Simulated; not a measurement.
DFT, PBE, plane waves, the program's default PAW files: La2NCl3, atoms displaced (from the phase in space group 72, mp-1103604) (N2Cl6La4), 12 atoms. Basis and mesh were picked for this test and aren't claimed converged.

- cell = 8.32, 8.32, 8.32 Å; 130.7, 67.8, 136.5°
- distance to the nearest atom = 2.33 to 2.98 Å
- task = single point
- k mesh = 4×4×4
- hamiltonian.xc = pbe
- kind of files = paw
- scf.occupations.method = fermi_dirac
- scf.occupations.width = 0.05 eV
- output.forces = true
- binding of workers (--pin) = off
- k-point pools (--kpoint-pools) = 1
- memory maximum (--max-ram) = 8GiB
- accuracy = medium (default)
- basis.precision = auto (default)
- basis.xc_grid = 2 (default)
- scf.eigensolver.kind = auto (default)
- scf.mixing.algorithm = auto (default)
- scf.mixing.preconditioner = auto (default)
- scf.convergence.dr2_threshold = 2.95763e-07 (default)
- scf.lower_state_search = light (default)
- k-points after symmetry = 36
- bands at the start = 60
- electrons = 96
- plane waves at Γ = 5775
- cutoff (eV) = 420
- FFT grid = 60×60×60
- symmetry operations = 1

One run each. The counts of a restarted run leave out the earlier run.

All on 4 threads. Base settings, kept where nothing else is said: earlier_run = none (default) (scf.initial_density.chi_scale, scf.initial_density.normalization, checkpoint.read, checkpoint.density_extrapolation, kpoints.initial_grid not set). The settings tried:
- checkpoint.read = first.ck, earlier_run = first_atom_moved_ang=0.03 orbitals_saved=false
- checkpoint.read = first.ck, earlier_run = first_atom_moved_ang=0 orbitals_saved=false hamiltonian.xc=lda
- kpoints.initial_grid = auto
- checkpoint.read = first.ck, earlier_run = first_atom_moved_ang=0.3 orbitals_saved=false
- checkpoint.read = first.ck, earlier_run = first_atom_moved_ang=0.1 orbitals_saved=false, checkpoint.density_extrapolation = none
- scf.initial_density.chi_scale = 0.1
- scf.initial_density.chi_scale = 0, scf.initial_density.normalization = cell
- checkpoint.read = first.ck, earlier_run = first_atom_moved_ang=0 orbitals_saved=true scf.convergence.dr2_threshold=0.001
- checkpoint.read = first.ck, earlier_run = first_atom_moved_ang=0.1 orbitals_saved=false, checkpoint.density_extrapolation = follow_atoms
- checkpoint.read = first.ck, earlier_run = first_atom_moved_ang=0.03 orbitals_saved=true, checkpoint.density_extrapolation = none
- the base settings
- checkpoint.read = first.ck, earlier_run = first_atom_moved_ang=0 orbitals_saved=false kpoints.mp_grid.grid=2×2×2
- checkpoint.read = first.ck, earlier_run = first_atom_moved_ang=0 orbitals_saved=false scf.convergence.dr2_threshold=0.001
- checkpoint.read = first.ck, earlier_run = first_atom_moved_ang=0.1 orbitals_saved=false

**Question.** Name the extremes by SCF iterations (all cycles of the run, searches included): fewest, most, and any that don't converge.

**Answer.** Fewest SCF iterations (all cycles of the run, searches included), with those close behind: checkpoint.read = first.ck, earlier_run = first_atom_moved_ang=0 orbitals_saved=false scf.convergence.dr2_threshold=0.001 (4); checkpoint.read = first.ck, earlier_run = first_atom_moved_ang=0 orbitals_saved=true scf.convergence.dr2_threshold=0.001 (4); checkpoint.read = first.ck, earlier_run = first_atom_moved_ang=0 orbitals_saved=false kpoints.mp_grid.grid=2×2×2 (5); checkpoint.read = first.ck, earlier_run = first_atom_moved_ang=0.03 orbitals_saved=false (6); the base settings (7). Most among those that reach the base run's result: kpoints.initial_grid = auto (14); scf.initial_density.chi_scale = 0.1 (12). All converged.

```csv
setting,"SCF iterations (all cycles of the run, searches included)",applications of H to a band,end
"checkpoint.read = first.ck, earlier_run = first_atom_moved_ang=0 orbitals_saved=false scf.convergence.dr2_threshold=0.001",4,34520,converged
"checkpoint.read = first.ck, earlier_run = first_atom_moved_ang=0 orbitals_saved=true scf.convergence.dr2_threshold=0.001",4,25459,converged
"checkpoint.read = first.ck, earlier_run = first_atom_moved_ang=0 orbitals_saved=false kpoints.mp_grid.grid=2×2×2",5,37102,converged
"checkpoint.read = first.ck, earlier_run = first_atom_moved_ang=0.03 orbitals_saved=false",6,38974,converged
the base settings,7,36017,converged
"checkpoint.read = first.ck, earlier_run = first_atom_moved_ang=0.1 orbitals_saved=false",8,45742,converged
"checkpoint.read = first.ck, earlier_run = first_atom_moved_ang=0.1 orbitals_saved=false, checkpoint.density_extrapolation = follow_atoms",8,45742,converged
"checkpoint.read = first.ck, earlier_run = first_atom_moved_ang=0.3 orbitals_saved=false",9,48702,converged
"checkpoint.read = first.ck, earlier_run = first_atom_moved_ang=0.03 orbitals_saved=true, checkpoint.density_extrapolation = none",9,47627,converged
"checkpoint.read = first.ck, earlier_run = first_atom_moved_ang=0 orbitals_saved=false hamiltonian.xc=lda",9,45039,converged
"scf.initial_density.chi_scale = 0, scf.initial_density.normalization = cell",10,69250,converged
"checkpoint.read = first.ck, earlier_run = first_atom_moved_ang=0.1 orbitals_saved=false, checkpoint.density_extrapolation = none",10,52908,converged
scf.initial_density.chi_scale = 0.1,12,82072,converged
kpoints.initial_grid = auto,14,45007,converged
```

Keys are those of the program.
